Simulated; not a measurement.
Bond stretch in Be2, singlet.

Levels: MRCISD+Q = unnamed code with FIC MRCISD+Q on CASSCF(4,8)/cc-pVDZ, frozen core; FCI = full CI/cc-pVDZ, frozen core.

Energies relative to the lowest point of each curve near equilibrium, in eV:

```tsv
R / Å	MRCISD+Q
2.25	0.065
2.38	0.015
2.43	0.007
2.76	0.006
2.91	0.012
3.12	0.016
3.42	0.012
3.75	0.005
4.17	-0.002
4.51	-0.003
6.84	0.003
7.52	0.003
```

Task: Estimate the FCI values at these points.

Result: 2.25: 0.070; 2.38: 0.018; 2.43: 0.009; 2.76: 0.006; 2.91: 0.014; 3.12: 0.019; 3.42: 0.019; 3.75: 0.014; 4.17: 0.009; 4.51: 0.009; 6.84: 0.016; 7.52: 0.016 (eV).

Also computed but left out beside FCI, since their determinant holds another spin at the minimum (<S²> over 0.7 above the pure value): UHF, UMP2, UCCSDT, UCCSDT(Q), UHF/6-31G*, UHF/STO-3G.
